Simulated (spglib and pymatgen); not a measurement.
This cell was written in a non-standard basis with a shifted origin.

```xyz
34
Lattice="7.4913 0.0000 0.0000 7.4913 18.8585 0.0000 -3.5312 -18.8585 6.4012" Properties=species:S:1:pos:R:3 pbc="T T T"
Cs     5.3085    -2.6836     1.0079
Cs    10.9113     6.4779     4.1734
Cs     9.0483    15.9071     0.4401
Cs     1.4912     0.8788     0.4901
Cs     8.0242     2.5497     3.9493
Cs     5.2514     1.0259     0.9228
Cs    11.9354    11.9789     0.6642
Cs     8.9254     4.5883     0.4049
Cs     9.7898     8.7843     0.7487
Cs     7.1598     6.7457     3.6056
Cs     5.1856     4.8561     0.9727
Cs     7.2827    -4.5732     3.6408
Cs     3.5430    -4.8410     4.2086
Cs     3.4858    -8.5504     4.1234
Cs    -0.2744    -8.4033     3.6907
Cs     2.6786    -0.6450     3.8648
In     4.2582     2.7948     3.9019
In     6.4445    -0.8901     3.9122
In     6.0238     8.5391     0.7013
In     8.2101    12.2241     0.7116
O      5.7401    -6.4685     5.3371
O      1.9010    -6.6231     2.4117
O      7.6267    -0.9014     5.6124
O      4.9626     8.3732     2.4770
O      5.7043     4.3035     3.8322
O      4.9984    -2.3988     3.9820
O      5.3514     0.9524     3.9071
O      6.7640    13.7327     0.7813
O      1.3105   -10.3307     5.4024
O      7.5057    -1.0561     2.1365
O      7.1170    10.3816     0.7064
O      7.4699     7.0304     0.6315
O      3.1970   -15.8977     5.6776
O      3.0761     2.8061     2.2018
```

What is the symmetry of this crystal? Give space group, standard cell and sites.

Monoclinic, point group 2/m, Pearson symbol mP34; the primitive cell holds 34 atoms. Sites, in one of the equivalent choices of origin:

Space group P2₁/c (No. 14); a = 7.4913 Å, b = 18.8585 Å, c = 7.3106 Å, α = γ = 90.00°, β = 118.88°

```csv
atom,site,symmetry,x,y,z
Cs,4e,1,0.7669,0.4961,0.0338
Cs,4e,1,0.7618,0.2930,0.0416
Cs,4e,1,0.3599,0.0847,0.0066
Cs,4e,1,0.2192,0.1928,0.4529
In,4e,1,0.1463,0.9023,0.0008
O,2a,-1,0.0000,0.0000,0.0000
O,4e,1,0.0416,0.3223,0.4883
O,4e,1,0.1572,0.6065,0.2234
O,4e,1,0.5707,0.4017,0.2336
```

Structure: Materials Project mp-1196865, relaxed with DFT. Analysis: spglib and pymatgen, 0.01 Å.
